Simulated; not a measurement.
# 1T-HgClI bilayer (like faces together) in a perpendicular field, part 3 of 4

Wanted: the out-of-plane response of the 1T-HgClI bilayer (like faces together). A positive field points along +c.

Plane-wave DFT, PBEsol-D3(BJ), built-in PAW (the session's first sound run).

So far. Step 8 (Single point, field 0.35 V/Å): The dipole is 0.268 e·Å, 0.269 e·Å from its value without field, and the gap 1.002 eV.

## (9) Response, atoms held

This step: plane-wave DFT, PBEsol-D3(BJ), built-in PAW; response to a field along the normal, atoms held.

The dipoles give the slope, and the difference of two potentials shows where the field is screened.

Numbers from this step:

* equivalent conductor thickness p/(ε₀AE): 9.704 Å
* distance between the outer atoms: 8.832 Å

Dipole of the cell against applied field:

```tsv
applied field (V/Å)	dipole of the cell (e·Å)
-0.200	-0.154
-0.100	-0.0777
0.000	-0.00106
0.100	0.0756
0.200	0.152
0.350	0.268
```

Local field over the applied field, running mean. From the potentials at -0.1 and 0.1 V/Å; running mean over 2.5 Å. Table of local field over applied field by z:

```tsv
z (Å)	local field over applied field
4.5	0.999
5.0	0.995
5.5	0.986
6.0	0.959
6.5	0.894
7.0	0.772
7.5	0.608
8.0	0.430
8.5	0.265
9.0	0.144
9.5	0.0922
10.0	0.0870
10.5	0.0989
11.0	0.123
11.5	0.166
12.0	0.229
12.5	0.302
13.0	0.356
13.5	0.370
14.0	0.343
14.5	0.278
15.0	0.205
15.5	0.149
16.0	0.113
16.5	0.0929
17.0	0.0860
17.5	0.102
18.0	0.178
18.5	0.318
19.0	0.490
19.5	0.666
20.0	0.819
20.5	0.921
21.0	0.971
21.5	0.990
22.0	0.997
22.5	0.999
```

Electrons, planar mean, per unit field. Table of induced electron density by z:

```tsv
z (Å)	induced electron density (e/Å³ per V/Å)
4.5	5.8e-6
5.0	1.9e-5
5.5	6.2e-5
6.0	1.9e-4
6.5	5.4e-4
7.0	0.00140
7.5	0.00285
8.0	0.00338
8.5	0.00146
9.0	6.5e-4
9.5	2.3e-5
10.0	-6.6e-4
10.5	-6.2e-4
11.0	3.6e-4
11.5	-5.0e-5
12.0	-8.5e-4
12.5	-0.00164
13.0	-0.00181
13.5	4.3e-4
14.0	0.00202
14.5	0.00146
15.0	6.4e-4
15.5	-2.5e-4
16.0	-5.0e-5
16.5	6.8e-4
17.0	4.4e-4
17.5	-3.5e-5
18.0	-0.00106
18.5	-0.00208
19.0	-0.00349
19.5	-0.00234
20.0	-0.00103
20.5	-3.8e-4
21.0	-1.3e-4
21.5	-4.2e-5
22.0	-1.3e-5
22.5	-3.8e-6
```

The smaller of the gaps on the path and on the k-mesh, counted as 0 under 0.03 eV. Table of gap by applied field:

```tsv
applied field (V/Å)	gap (eV)
-0.200	1.20
-0.100	1.30
0.000	1.36
0.100	1.28
0.200	1.17
0.350	1.00
```

By hand: between -0.1 and 0.1 V/Å the dipole changes by 0.1533 e·Å, a slope of 0.7664 e·Å²/V. A perfect conductor of thickness t has p = ε₀AEt, so t = 180.95 × 0.7664 / 14.292 = 9.70 Å (e/ε₀ = 180.95 V·Å, A in Å²).

The induced dipole is that of a conductor 9.70 Å thick.

## (10) Field on, atoms free, field 0.1 V/Å

This step: plane-wave DFT, PBEsol-D3(BJ), built-in PAW.

Now the atoms may follow the field. A weak field makes forces of meV/Å to tens of meV/Å, so the force tolerance is set well below the usual one.

Input file input.yaml:

```yaml
crystal:
  lattice:
    - [4.0624274597, 0.0, 0.0]
    - [-2.0312137298, 3.5181653811, 0.0]
    - [0.0, 0.0, 26.8315210166]
  atoms:
    - { symbol: I, position: [0.6666666667, 0.3333333333, 0.3354263813] }
    - { symbol: Hg, position: [0.0, 0.0, 0.4017472701] }
    - { symbol: Cl, position: [0.3333333333, 0.6666666667, 0.4523984021] }
    - { symbol: I, position: [0.0, 0.0, 0.6645736187] }
    - { symbol: Hg, position: [0.3333333333, 0.6666666667, 0.5982611179] }
    - { symbol: Cl, position: [0.6666666667, 0.3333333333, 0.5475901719] }
kpoints:
  mp_grid: { grid: [12, 12, 1] }
hamiltonian:
  xc: pbesol
  dispersion: d3bj
scf:
  occupations: { method: fermi_dirac, width: 0.05 }
  convergence: { dr2_threshold: 1.0e-10 }
efield:
  axis: 3
  dipole_correction: true
  ramp_position: 0.9661
  ramp_width: 0.0678
  amplitude: 0.1
relax:
  f_tol: 0.001
  max_steps: 60
output:
  write_potential: true
  write_density: true
  volumetric_format: npy
```

Started as:

```console
> dft run input.yaml --threads 4 --pin off --max-ram 6144MiB --backend cpu --events-out ev --progress --plain --runs-dir out
```

Numbers of over 12 decimals in the logs are rounded to 6 here.

The program printed:

```text
[...]
Crystal: 6 atoms, lattice volume = 383.484 Å³
Basis set: ecut = 420 eV, 7517 PW (Γ), exchange–correlation on 60×60×360 points (8 copies of the dense FFT grid, shifted against one another)
Bands: 53, of which v1, the nominal top of the filled ones, is band 44 counted from 1 (43 counted from 0)
Symmetry: 6 space group operations
[...]
k-points: 19 of 144 (time reversal used)
[...]
SCF iter   1: F=—  HF=-44326.796503 eV  |F-HF|=—  |Δ(HF+E_count)|=         —  Δρ=2.01e-2  dr2=3.44e0  ethr=3.10e-3  p=0.088 e·Å  D=4.15e-2 V/Å  ΔV_dip=-1.11 eV  dr2_dipole=6.91e-4  V_vac-E_F(+/−)=5.69/4.38 eV  ⟨swp⟩=11.6  Hψ=5093  notcnv=0  defer=17
[...]
SCF iter  12: F=-44325.771715 eV  HF=-44325.771715 eV  |F-HF|=5.09e-10  |Δ(HF+E_count)|=   2.76e-9  Δρ=1.36e-7  dr2=7.44e-11  ethr=1.00e-12  p=0.076 e·Å  D=3.57e-2 V/Å  ΔV_dip=-0.96 eV  dr2_dipole=4.21e-13  V_vac-E_F(+/−)=5.78/4.31 eV  ⟨swp⟩=6.1  Hψ=5544  notcnv=0
SCF 1 converged in 12 iterations: F = -44325.771715 eV  dr2 = 7.44e-11
[...]
relax step   1: F+E_penalty+E_count = -44325.77171485 eV  Δ(F+E_penalty+E_count) = +0.000e0 eV  max|allowed force component| = 3.713e-2 eV/Å  Δτ_max = 0.0000 Å  (12 SCF iters, accepted)
[...]
SCF iter   9: F=-44325.771914 eV  HF=-44325.771914 eV  |F-HF|=5.82e-11  |Δ(HF+E_count)|=  2.91e-10  Δρ=7.73e-8  dr2=2.79e-11  ethr=1.00e-12  p=0.081 e·Å  D=3.83e-2 V/Å  ΔV_dip=-1.03 eV  dr2_dipole=1.12e-12  V_vac-E_F(+/−)=5.76/4.36 eV  ⟨swp⟩=7.4  Hψ=4955  notcnv=0
SCF 2 converged in 9 iterations: F = -44325.771914 eV  dr2 = 2.79e-11
relax step   2: F+E_penalty+E_count = -44325.77191362 eV  Δ(F+E_penalty+E_count) = -1.988e-4 eV  max|allowed force component| = 1.367e-2 eV/Å  Δτ_max = 0.0056 Å  (9 SCF iters, accepted)
SCF iter   1: F=—  HF=-44325.771861 eV  |F-HF|=—  |Δ(HF+E_count)|=         —  Δρ=8.54e-5  dr2=2.26e-5  ethr=3.73e-6  p=0.081 e·Å  D=3.83e-2 V/Å  ΔV_dip=-1.03 eV  dr2_dipole=5.39e-6  V_vac-E_F(+/−)=5.76/4.36 eV  ⟨swp⟩=2.9  Hψ=1702  notcnv=0  defer=45
[...]
SCF iter   8: F=-44325.771935 eV  HF=-44325.771935 eV  |F-HF|=7.28e-12  |Δ(HF+E_count)|=  5.82e-11  Δρ=6.59e-8  dr2=4.71e-11  ethr=1.00e-12  p=0.080 e·Å  D=3.79e-2 V/Å  ΔV_dip=-1.02 eV  dr2_dipole=6.15e-13  V_vac-E_F(+/−)=5.76/4.35 eV  ⟨swp⟩=6.1  Hψ=4872  notcnv=0
SCF 3 converged in 8 iterations: F = -44325.771935 eV  dr2 = 4.71e-11
[...]
relax step   3: F+E_penalty+E_count = -44325.77193547 eV  Δ(F+E_penalty+E_count) = -2.185e-5 eV  max|allowed force component| = 5.915e-3 eV/Å  Δτ_max = 0.0046 Å  (8 SCF iters, accepted)
SCF iter   1: F=—  HF=-44325.771891 eV  |F-HF|=—  |Δ(HF+E_count)|=         —  Δρ=4.01e-5  dr2=4.77e-6  ethr=4.63e-8  p=0.080 e·Å  D=3.79e-2 V/Å  ΔV_dip=-1.02 eV  dr2_dipole=8.37e-7  V_vac-E_F(+/−)=5.76/4.35 eV  ⟨swp⟩=3.1  Hψ=2042  notcnv=0  defer=44
[...]
SCF iter   8: F=-44325.771943 eV  HF=-44325.771943 eV  |F-HF|=5.82e-11  |Δ(HF+E_count)|=  4.37e-11  Δρ=2.19e-8  dr2=5.03e-12  ethr=1.00e-12  p=0.080 e·Å  D=3.78e-2 V/Å  ΔV_dip=-1.01 eV  dr2_dipole=7.09e-17  V_vac-E_F(+/−)=5.76/4.35 eV  ⟨swp⟩=6.2  Hψ=4154  notcnv=0
SCF 4 converged in 8 iterations: F = -44325.771943 eV  dr2 = 5.03e-12
relax step   4: F+E_penalty+E_count = -44325.77194263 eV  Δ(F+E_penalty+E_count) = -7.161e-6 eV  max|allowed force component| = 1.813e-4 eV/Å  Δτ_max = 0.0016 Å  (8 SCF iters, accepted)
[...]
the band table was solved once a step of the walk had ended and its energy, with any forces and stress, was formed, with the checks that follow a solve (5593 applications of the Hamiltonian). They found nothing against the state; the energy, forces and stress were not computed again (output.eigenvalues in the input reference)
SCF converged after 8 iterations
Free energy (F): -44325.771943 eV
[...]
Internal energy: -44325.771943 eV  (E = F + TS)
E sigma→0 (E₀):  -44325.771943 eV
Entropy (-TS):   -0.000000 eV (-0.000 meV/atom)
Fermi energy:    0.750769 eV
Dipole field:    D = 0.037777 V/Å  (p = 0.080059 e·Å, saw-weighted, corrected)
Work function:   not extracted (applied field tilts the vacuum); planar V_es + V_field profile in the machine report
[...]
--- Forces (eV/Å), atoms counted from 1 ---
  atom   1  I     -0.00000000    -0.00000000     0.00003772
  atom   2  Hg    -0.00000000    -0.00000000    -0.00013103
  atom   3  Cl     0.00000000     0.00000000    -0.00016869
  atom   4  I     -0.00000000    -0.00000000     0.00018097
  atom   5  Hg    -0.00000000     0.00000000     0.00004995
  atom   6  Cl     0.00000000     0.00000000     0.00002878
  max |Σ_I F_I| component: 2.31e-6 eV/Å
--- Band table (eV; the first three rows and the last of 19) ---
  k-point 0: bands = [... 40 lower, -0.0498, -0.0498, 0.0651, 0.0651, 1.3712, 2.0339, 4.4192, 4.5772, ... 5 higher]
  k-point 1: bands = [... 40 lower, -0.3580, -0.2419, -0.0994, 0.0156, 1.5909, 2.1240, 4.7124, 4.8678, ... 5 higher]
  k-point 2: bands = [... 40 lower, -0.9463, -0.8129, -0.2178, -0.1013, 1.9747, 2.2405, 5.0411, 5.2429, ... 5 higher]
  k-point 18: bands = [... 40 lower, -1.3683, -1.3292, -0.7070, -0.6746, 2.0673, 2.1835, 5.8467, 5.9662, ... 5 higher]
--- Relaxed structure (4 steps of the walk, 4 accepted, 0 SCFs on fresh bases) ---
  F+E_penalty+E_count = -44325.77194263 eV   max|allowed force component| = 1.813e-4 eV/Å
  atoms:
    - { symbol: I, position: [0.666667, 0.333333, 0.335448] }
    - { symbol: Hg, position: [1.2923378844495147e-19, 0, 0.401930] }
    - { symbol: Cl, position: [0.333333, 0.666667, 0.452303] }
    - { symbol: I, position: [0, 0, 0.664481] }
    - { symbol: Hg, position: [0.333333, 0.666667, 0.598371] }
    - { symbol: Cl, position: [0.666667, 0.333333, 0.547464] }
```

Elapsed: 29 s, on 4 threads of Arm Neoverse V2, shared host; peak memory 0.88 GiB; 1.9 min of CPU time.

No atom moved by 0.005 Å in the relaxation.

This step gave:

```yaml
dipole_along_the_normal: 0.08006 e·Å
```

The relaxation took 4 steps and lowered the energy by 2.3e-4 eV; the largest force on the free atoms ends at 1.8e-4 eV/Å.

The dipole is 0.0801 e·Å, 0.0811 e·Å from its value without field, and the gap on the mesh 1.306 eV.

## (11) Field on, atoms free, field -0.1 V/Å

The opposite sign, again from the field-free geometry; the difference of the two cancels what relaxes without a field.

Changes to input.yaml since step 10:

```diff
@@ -25,3 +25,3 @@
   ramp_width: 0.0678
-  amplitude: 0.1
+  amplitude: -0.1
 relax:
```

The program printed:

```text
[...]
Crystal: 6 atoms, lattice volume = 383.484 Å³
Basis set: ecut = 420 eV, 7517 PW (Γ), exchange–correlation on 60×60×360 points (8 copies of the dense FFT grid, shifted against one another)
Bands: 53, of which v1, the nominal top of the filled ones, is band 44 counted from 1 (43 counted from 0)
Symmetry: 6 space group operations
[...]
k-points: 19 of 144 (time reversal used)
[...]
F+E_penalty+E_count = -44325.77215511 eV   max|allowed force component| = 1.315e-4 eV/Å
  atoms:
    - { symbol: I, position: [0.666667, 0.333333, 0.335519] }
    - { symbol: Hg, position: [0, 0, 0.401638] }
    - { symbol: Cl, position: [0.333333, 0.666667, 0.452511] }
    - { symbol: I, position: [0, 0, 0.664558] }
    - { symbol: Hg, position: [0.333333, 0.666667, 0.598077] }
    - { symbol: Cl, position: [0.666667, 0.333333, 0.547694] }
[key lines of the parts left out:]
SCF converged after 6 iterations
Free energy (F): -44325.772155 eV
Fermi energy:    0.747282 eV
Dipole field:    D = -0.038777 V/Å  (p = -0.082179 e·Å, saw-weighted, corrected)
```

Run time: 27 s. Hardware: 4 threads; peak memory 0.86 GiB.

No atom moved by 0.005 Å in the relaxation.

This step gave:

- dipole along the normal: -0.08218 e·Å

The relaxation took 4 steps and lowered the energy by 2.3e-4 eV; the largest force on the free atoms ends at 1.3e-4 eV/Å.

The dipole is -0.0822 e·Å, -0.0811 e·Å from its value without field, and the gap on the mesh 1.326 eV.

## (12) Response, atoms relaxed

This step: plane-wave DFT, PBEsol-D3(BJ), built-in PAW; response to a field along the normal, atoms relaxed.

The same analysis on the two relaxed runs holds the ionic part too; their mesh is coarser, so small differences from the held value can come from that.

Numbers from this step:

```
equivalent conductor thickness p/(ε₀AE) : 10.27 Å
distance between the outer atoms        : 8.829 Å
```

Table of dipole of the cell by applied field:

```tsv
applied field (V/Å)	dipole of the cell (e·Å)
-0.1000	-0.0822
0.1000	0.0801
```

Local field over the applied field, running mean. From the potentials at -0.1 and 0.1 V/Å; running mean over 2.5 Å. Local field over applied field against z:

```tsv
z (Å)	local field over applied field
4.5	0.999
5.0	0.995
5.5	0.985
6.0	0.956
6.5	0.881
7.0	0.751
7.5	0.629
8.0	0.457
8.5	0.400
9.0	0.330
9.5	0.0727
10.0	-0.231
10.5	-0.259
11.0	-0.115
11.5	-0.00776
12.0	0.176
12.5	0.436
13.0	0.463
13.5	0.425
14.0	0.530
14.5	0.350
15.0	0.113
15.5	-0.0686
16.0	-0.143
16.5	-0.339
17.0	-0.128
17.5	0.162
18.0	0.399
18.5	0.397
19.0	0.512
19.5	0.676
20.0	0.789
20.5	0.913
21.0	0.969
21.5	0.990
22.0	0.997
22.5	0.999
```

Electrons, planar mean, per unit field. The induced electron density by z:

```tsv
z (Å)	induced electron density (e/Å³ per V/Å)
4.5	5.4e-6
5.0	1.9e-5
5.5	6.3e-5
6.0	1.9e-4
6.5	5.7e-4
7.0	0.00156
7.5	0.00362
8.0	0.00602
8.5	0.0158
9.0	1.9e-4
9.5	-0.0190
10.0	-0.0388
10.5	-0.0633
11.0	0.0588
11.5	0.0569
12.0	0.00471
12.5	-0.00642
13.0	-0.00972
13.5	0.00220
14.0	0.0144
14.5	0.00109
15.0	-0.0148
15.5	-0.0776
16.0	-0.0173
16.5	0.0727
17.0	0.0207
17.5	0.0213
18.0	-0.0137
18.5	-0.00943
19.0	-0.00547
19.5	-0.00284
20.0	-0.00114
20.5	-4.0e-4
21.0	-1.3e-4
21.5	-4.3e-5
22.0	-1.3e-5
22.5	-4.2e-6
```

The induced dipole is that of a conductor 10.27 Å thick.

## (13) Same geometry, cutoff 420 eV, functional LDA

This step: plane-wave DFT, LDA, built-in PAW.

The geometry is kept and the functional is LDA; other changes against the main runs: SCF threshold 1.0e-10 → 1.0e-09 eV, k-mesh 18×18×1 → 6×6×1 and no dispersion term, which doesn't act on the electrons.

Changes to input.yaml since step 11:

```diff
@@ -13,9 +13,8 @@
 kpoints:
-  mp_grid: { grid: [12, 12, 1] }
+  mp_grid: { grid: [6, 6, 1] }
 hamiltonian:
-  xc: pbesol
-  dispersion: d3bj
+  xc: lda
 scf:
   occupations: { method: fermi_dirac, width: 0.05 }
-  convergence: { dr2_threshold: 1.0e-10 }
+  convergence: { dr2_threshold: 1.0e-09 }
 efield:
@@ -25,6 +24,3 @@
   ramp_width: 0.0678
-  amplitude: -0.1
-relax:
-  f_tol: 0.001
-  max_steps: 60
+  amplitude: 0.1
 output:
```

The program printed:

```text
[...]
Crystal: 6 atoms, lattice volume = 383.484 Å³
Basis set: ecut = 420 eV, 7517 PW (Γ)
Bands: 53, of which v1, the nominal top of the filled ones, is band 44 counted from 1 (43 counted from 0)
Symmetry: 6 space group operations
[...]
k-points: 7 of 36 (time reversal used)
[...]
SCF iter   1: F=—  HF=-43847.807532 eV  |F-HF|=—  |Δ(HF+E_count)|=         —  Δρ=1.99e-2  dr2=3.43e0  ethr=3.10e-3  p=0.088 e·Å  D=4.15e-2 V/Å  ΔV_dip=-1.11 eV  dr2_dipole=7.11e-4  V_vac-E_F(+/−)=5.94/4.62 eV  ⟨swp⟩=12.1  Hψ=1854  notcnv=0  defer=3
[...]
SCF iter  11: F=-43846.765186 eV  HF=-43846.765186 eV  |F-HF|=1.02e-10  |Δ(HF+E_count)|=   1.07e-9  Δρ=2.86e-7  dr2=4.16e-10  ethr=1.14e-12  p=0.076 e·Å  D=3.61e-2 V/Å  ΔV_dip=-0.97 eV  dr2_dipole=5.68e-12  V_vac-E_F(+/−)=6.03/4.57 eV  ⟨swp⟩=20.9  Hψ=1587  notcnv=0
SCF 1 converged in 11 iterations: F = -43846.765186 eV  dr2 = 4.16e-10
[...]
SCF converged after 11 iterations
Free energy (F): -43846.765186 eV
[...]
Internal energy: -43846.765185 eV  (E = F + TS)
E sigma→0 (E₀):  -43846.765186 eV
Entropy (-TS):   -0.000001 eV (-0.000 meV/atom)
Fermi energy:    0.511282 eV
Dipole field:    D = 0.036055 V/Å  (p = 0.076411 e·Å, saw-weighted, corrected)
Work function:   not extracted (applied field tilts the vacuum); planar V_es + V_field profile in the machine report
[...]
--- Band table (eV; the first three rows and the last of 7) ---
  k-point 0: bands = [... 40 lower, -0.2471, -0.2471, -0.0875, -0.0875, 1.0743, 1.7603, 4.1322, 4.3173, ... 5 higher]
  k-point 1: bands = [... 40 lower, -1.1444, -0.9803, -0.4147, -0.2545, 1.7002, 1.9817, 4.7693, 4.9962, ... 5 higher]
  k-point 2: bands = [... 40 lower, -1.3459, -1.0674, -0.6379, -0.4655, 1.6092, 1.7946, 4.6041, 4.9823, ... 5 higher]
  k-point 6: bands = [... 40 lower, -1.5555, -1.5013, -0.8955, -0.8298, 1.8026, 1.9486, 5.5798, 5.7454, ... 5 higher]
```

It took 4.3 s on 4 threads; peak memory 0.74 GiB; 16 s of CPU time.

This step gave:

```yaml
dipole_along_the_normal: 0.07641 e·Å
```

The dipole is 0.0764 e·Å.

## (14) Same geometry, cutoff 420 eV, functional LDA (run 2)

The same run in the opposite field.

Changes to input.yaml since step 13:

```diff
@@ -24,3 +24,3 @@
   ramp_width: 0.0678
-  amplitude: 0.1
+  amplitude: -0.1
 output:
```

The program printed:

```text
[...]
Crystal: 6 atoms, lattice volume = 383.484 Å³
Basis set: ecut = 420 eV, 7517 PW (Γ)
Bands: 53, of which v1, the nominal top of the filled ones, is band 44 counted from 1 (43 counted from 0)
Symmetry: 6 space group operations
[...]
k-points: 7 of 36 (time reversal used)
[...]
k-point 0: bands = [... 40 lower, -0.2406, -0.2406, -0.0941, -0.0941, 1.0830, 1.7525, 4.1455, 4.3056, ... 5 higher]
  k-point 1: bands = [... 40 lower, -1.1386, -0.9877, -0.4082, -0.2611, 1.7150, 1.9676, 4.7794, 4.9828, ... 5 higher]
  k-point 2: bands = [... 40 lower, -1.3346, -1.0744, -0.6314, -0.4720, 1.6006, 1.8026, 4.6248, 4.9589, ... 5 higher]
  k-point 6: bands = [... 40 lower, -1.6047, -1.4353, -0.9743, -0.7723, 1.8166, 1.9343, 5.5935, 5.7324, ... 5 higher]
[key lines of the parts left out:]
SCF converged after 11 iterations
Free energy (F): -43846.765314 eV
Fermi energy:    0.510642 eV
Dipole field:    D = -0.036648 V/Å  (p = -0.077667 e·Å, saw-weighted, corrected)
```

The job ended after 4.1 s (4 threads; peak memory 0.74 GiB).

The dipole is -0.0777 e·Å.

## (15) Response at this level

This step: plane-wave DFT, LDA, built-in PAW; response to a field along the normal, atoms held.

The two signs of the field give the slope at this level.

Numbers from this step:

- equivalent conductor thickness p/(ε₀AE): 9.754 Å
- distance between the outer atoms: 8.832 Å

The induced dipole is that of a conductor 9.75 Å thick.

## (16) Same geometry, cutoff 420 eV, functional PBE

This step: plane-wave DFT, PBE, built-in PAW.

The geometry is kept and the functional is PBE; other changes against the main runs: SCF threshold 1.0e-10 → 1.0e-09 eV, k-mesh 18×18×1 → 6×6×1 and no dispersion term, which doesn't act on the electrons.

Changes to input.yaml since step 14:

```diff
@@ -15,3 +15,3 @@
 hamiltonian:
-  xc: lda
+  xc: pbe
 scf:
@@ -24,3 +24,3 @@
   ramp_width: 0.0678
-  amplitude: -0.1
+  amplitude: 0.1
 output:
```

The program printed:

```text
[...]
Crystal: 6 atoms, lattice volume = 383.484 Å³
Basis set: ecut = 420 eV, 7517 PW (Γ)
Bands: 53, of which v1, the nominal top of the filled ones, is band 44 counted from 1 (43 counted from 0)
Symmetry: 6 space group operations
[...]
k-points: 7 of 36 (time reversal used)
[...]
k-point 0: bands = [... 40 lower, -0.0105, -0.0105, 0.1642, 0.1642, 1.5046, 2.1498, 4.6042, 4.8032, ... 5 higher]
  k-point 1: bands = [... 40 lower, -0.8869, -0.7139, -0.1763, -0.0017, 2.0828, 2.3610, 5.1532, 5.4090, ... 5 higher]
  k-point 2: bands = [... 40 lower, -1.0999, -0.8241, -0.3992, -0.2157, 1.9738, 2.1652, 5.0460, 5.4108, ... 5 higher]
  k-point 6: bands = [... 40 lower, -1.3137, -1.2396, -0.6661, -0.5802, 2.1483, 2.3070, 5.9622, 6.1441, ... 5 higher]
[key lines of the parts left out:]
SCF converged after 11 iterations
Free energy (F): -44813.724761 eV
Fermi energy:    0.846546 eV
Dipole field:    D = 0.035489 V/Å  (p = 0.075211 e·Å, saw-weighted, corrected)
```

It took 4.2 s on 4 threads; peak memory 0.76 GiB.

The dipole is 0.0752 e·Å.

## (17) Same geometry, cutoff 420 eV, functional PBE (run 2)

The same run in the opposite field.

Changes to input.yaml since step 16:

```diff
@@ -24,3 +24,3 @@
   ramp_width: 0.0678
-  amplitude: 0.1
+  amplitude: -0.1
 output:
```

The program printed:

```text
[...]
Crystal: 6 atoms, lattice volume = 383.484 Å³
Basis set: ecut = 420 eV, 7517 PW (Γ)
Bands: 53, of which v1, the nominal top of the filled ones, is band 44 counted from 1 (43 counted from 0)
Symmetry: 6 space group operations
[...]
k-points: 7 of 36 (time reversal used)
[...]
k-point 0: bands = [... 40 lower, 0.0022, 0.0022, 0.1514, 0.1514, 1.5152, 2.1401, 4.6223, 4.7874, ... 5 higher]
  k-point 1: bands = [... 40 lower, -0.8761, -0.7265, -0.1638, -0.0143, 2.1014, 2.3430, 5.1645, 5.4032, ... 5 higher]
  k-point 2: bands = [... 40 lower, -1.0848, -0.8351, -0.3871, -0.2277, 1.9709, 2.1676, 5.0700, 5.3839, ... 5 higher]
  k-point 6: bands = [... 40 lower, -1.3511, -1.1853, -0.7333, -0.5347, 2.1673, 2.2878, 5.9816, 6.1260, ... 5 higher]
[key lines of the parts left out:]
SCF converged after 12 iterations
Free energy (F): -44813.724985 eV
Fermi energy:    0.841688 eV
Dipole field:    D = -0.036537 V/Å  (p = -0.077432 e·Å, saw-weighted, corrected)
```

It took 4.5 s on 4 threads; peak memory 0.76 GiB.

The dipole is -0.0774 e·Å.

## (18) Response at this level

This step: plane-wave DFT, PBE, built-in PAW; response to a field along the normal, atoms held.

The induced dipole is that of a conductor 9.66 Å thick.

[end of part 3 of 4]

[Logs are printed without paths, hosts, clocks, repeated set-up lines and the standing remarks that a program may print on its own settings, such as how far it seeks lower states.]

[Hosts, paths, dates, database ids (printed as entryN), source tags and the programs' standing remarks are cut or masked in the printed files.]

[Maps of the electrostatic potential energy from the program leave out the sawtooth potential of an applied field or a dipole correction, so their vacuum need not be flat; planar profiles and work functions include it.]
